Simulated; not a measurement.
This concerns the energy of the reaction as written. Reaction: 4 cell B + 1/2 O2 (gas) → cell A. The sign is products less reactants.

Cell A: a slab of TiN (rock salt, Fm-3m) cut along (100), 41 atoms, square cell of 6.01 Å (36.1 Å²), symmetry P4mm, 10.7 Å thick under 16 Å of vacuum, in-plane vectors held at the crystal's; planes from bottom to top: Ti4N4 × 4 | Ti3N4 | Ti | O, its two faces unlike (dipole correction applied); added, foreign or displaced atoms, above the top plane: TiO bound through Ti to 5 N at 2.21–2.69 Å; partly filled levels (a metallic host or states in the gap) with PBE; spin state with PBE: run without spin, k-point mesh 4×4×1.
```xyz
41
Lattice="6.0062 0.0000 0.0000 0.0000 6.0062 0.0000 0.0000 0.0000 26.2164" Properties=species:S:1:pos:R:3 pbc="T T T"
Ti     0.0000     0.0000     8.0953
N      1.5017     1.5017     7.9234
Ti     1.5062     1.5062    10.1029
N      0.0000     0.0000    10.0639
Ti     0.0000     0.0000    12.1604
N      1.5007     1.5007    12.2279
Ti     1.4593     1.4593    14.3559
N      0.0000     0.0000    14.3124
Ti     0.0000     0.0000    17.0029
N      1.5209     1.5209    16.4854
Ti     0.0000     3.0031     8.0984
N      1.5017     4.5045     7.9234
Ti     1.5062     4.5000    10.1029
N      0.0000     3.0031    10.1072
Ti     0.0000     3.0031    12.2431
N      1.5007     4.5055    12.2279
Ti     1.4593     4.5469    14.3559
N      0.0000     3.0031    14.3485
Ti     0.0000     3.0031    16.3527
N      1.5209     4.4853    16.4854
Ti     3.0031     0.0000     8.0984
N      4.5045     1.5017     7.9234
Ti     4.5000     1.5062    10.1029
N      3.0031     0.0000    10.1072
Ti     3.0031     0.0000    12.2431
N      4.5055     1.5007    12.2279
Ti     4.5469     1.4593    14.3559
N      3.0031     0.0000    14.3485
Ti     3.0031     0.0000    16.3527
N      4.4853     1.5209    16.4854
Ti     3.0031     3.0031     8.1016
N      4.5045     4.5045     7.9234
Ti     4.5000     4.5000    10.1029
N      3.0031     3.0031    10.0980
Ti     3.0031     3.0031    12.2058
N      4.5055     4.5055    12.2279
Ti     4.5469     4.5469    14.3559
N      3.0031     3.0031    14.3823
Ti     3.0031     3.0031    16.3574
N      4.4853     4.4853    16.4854
O      0.0000     0.0000    18.6362
```

Cell B: a slab of TiN (rock salt, Fm-3m) cut along (100), 10 atoms, square cell of 3.00 Å (9.0 Å²), symmetry P4/mmm, 8.6 Å thick under 16 Å of vacuum, in-plane vectors held at the crystal's; planes from bottom to top: TiN × 5; all atoms within 0.5 Å of the crystal's sites, so no reconstruction; partly filled levels (a metallic host or states in the gap) with PBE; spin state with PBE: no moments, k-point mesh 10×10×1.
```xyz
10
Lattice="3.0031 0.0000 0.0000 0.0000 3.0031 0.0000 0.0000 0.0000 24.4941" Properties=species:S:1:pos:R:3 pbc="T T T"
Ti     0.0000     0.0000     8.1149
N      1.5016     1.5016     7.9359
Ti     1.5016     1.5016    10.1186
N      0.0000     0.0000    10.1229
Ti     0.0000     0.0000    12.2470
N      1.5016     1.5016    12.2470
Ti     1.5016     1.5016    14.3755
N      0.0000     0.0000    14.3711
Ti     0.0000     0.0000    16.3792
N      1.5016     1.5016    16.5582
```

Reference: an isolated O2 molecule (triplet) in a box of 11 × 11 × 13 Å.

Computed with an electronic-structure code (plane waves, PAW), the program's default PAW set, cutoff 420 eV, 500 eV for r2SCAN. The structures are at rest with PBE, within the held lattices; other levels are single points on them. Neutral cells; Fermi-Dirac smearing of at most 0.05 eV in the solids, energies taken to zero width. The lattices are those relaxed with PBE, so at other levels the solids can be strained, which adds to the spread. Larger cells are relaxed from a start prepared with the learned potential CHGNet, on a coarser mesh till forces fall under 0.03 eV/Å, which some starts already meet. A dispersion term (D3(BJ), or D4 for r2SCAN) was computed beside these levels and is taken off wherever the name lacks it. No zero-point or thermal terms. Cells are local rest points, mostly with their start's symmetry. Values are for these cell sizes. The cells' k-point meshes differ in density, so the last digit is unsettled. Cell A has symmetry P4mm and got no random move, so less symmetric positions, which may lie lower, weren't tried.

Give the value at the level PBE.

-2.52 eV, for 4 cell B + 1/2 O2 (gas) → cell A.

List the value at the remaining levels and say how far they part.


```json
[
 {"Functional": "r2SCAN", "value (eV)": "-2.82", "less PBE": "-0.30"}
]
```

The levels span 0.30 eV, from r2SCAN (-2.82) to PBE (-2.52).

The program is a code for electronic structure.
